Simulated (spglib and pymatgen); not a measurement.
## CsMnFeF₆: a form to analyse

The cell below is in an arbitrary setting: basis, origin, orientation and order of atoms are not standard.

```
CELL_PARAMETERS angstrom
     -3.80018     3.81578     5.40303
     -3.80018     3.81578    -5.40303
     -7.60037     0.00000    10.80606
ATOMIC_POSITIONS crystal
  Cs 0.61649 0.75304 0.57574
  Cs 0.85697 0.51256 0.07574
  F  0.71371 0.07112 0.18467
  F  0.18186 0.18767 0.07574
  F  0.56915 0.80038 0.07574
  F  0.29160 0.07793 0.57574
  F  0.51627 0.43796 0.96681
  F  0.88311 0.07112 0.59997
  F  0.90431 0.46522 0.57574
  F  0.34687 0.43796 0.55151
  F  0.59035 0.19448 0.05151
  F  0.95719 0.82764 0.68467
  F  0.75975 0.19448 0.46681
  F  0.12659 0.82764 0.09997
  Fe 0.73673 0.13280 0.82574
  Fe 0.73673 0.13280 0.32574
  Mn 0.23673 0.13280 0.32574
  Mn 0.73673 0.63280 0.82574
```

### Question
Find the space group, the conventional cell and the occupied Wyckoff positions.

### Answer
Orthorhombic, point group mmm, Pearson symbol oI36; the primitive cell holds 18 atoms. Sites, in one of the equivalent choices of origin:

Space group Imma (No. 74); a = 7.600 Å, b = 7.632 Å, c = 10.806 Å, α = β = γ = 90.00°

```json
[
 {"atom": "Cs", "site": "4e", "symmetry": "mm2", "x": "0.0000", "y": "0.2500", "z": "0.6202"},
 {"atom": "Mn", "site": "4c", "symmetry": ".2/m.", "x": "0.2500", "y": "0.2500", "z": "0.2500"},
 {"atom": "Fe", "site": "4a", "symmetry": "2/m..", "x": "0.0000", "y": "0.0000", "z": "0.0000"},
 {"atom": "F", "site": "4e", "symmetry": "mm2", "x": "0.0000", "y": "0.7500", "z": "0.0549"},
 {"atom": "F", "site": "4e", "symmetry": "mm2", "x": "0.0000", "y": "0.2500", "z": "0.3324"},
 {"atom": "F", "site": "16j", "symmetry": "1", "x": "0.1834", "y": "0.0423", "z": "0.1217"}
]
```

The structure is the DFT-relaxed one (GGA, GGA+U or r2SCAN) of Materials Project entry mp-1228982. By spglib and pymatgen, symprec 0.01 Å.
